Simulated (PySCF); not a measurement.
Gas-phase reaction: SnF2 + 2 BrF = SnBr2 + 2 F2

Method: PySCF energies plus ideal-gas RRHO corrections (1 bar). † marks an energy on the PBE0/def2-TZVP geometry and frequencies; other levels use their own. MP2 and CCSD(T) freeze the core. All species are closed-shell singlets. B3LYP is the form with VWN-RPA correlation. Sn: scalar-relativistic def2 core potential, no spin-orbit coupling. Br: all electrons, no relativistic terms. MP2 isn't extrapolated to the basis-set limit. CCSD(T) isn't extrapolated to the basis-set limit.

```tsv
level	ΔH°(298 K), kJ
B3LYP/def2-TZVP†	524
BLYP/def2-TZVP†	[?]
CCSD(T)/def2-SVP†	[?]
MP2/def2-SVP†	470
MP2/def2-TZVPP†	531
PBE/def2-SVP	[?]
PBE0/def2-SVP†	438
LDA/def2-TZVP†	[?]
```

Task: Some entries are withheld; supply them.

Result: 
- BLYP/def2-TZVP†, ΔH°(298 K), kJ: 516
- CCSD(T)/def2-SVP†, ΔH°(298 K), kJ: 441
- PBE/def2-SVP, ΔH°(298 K), kJ: 431
- LDA/def2-TZVP†, ΔH°(298 K), kJ: 507
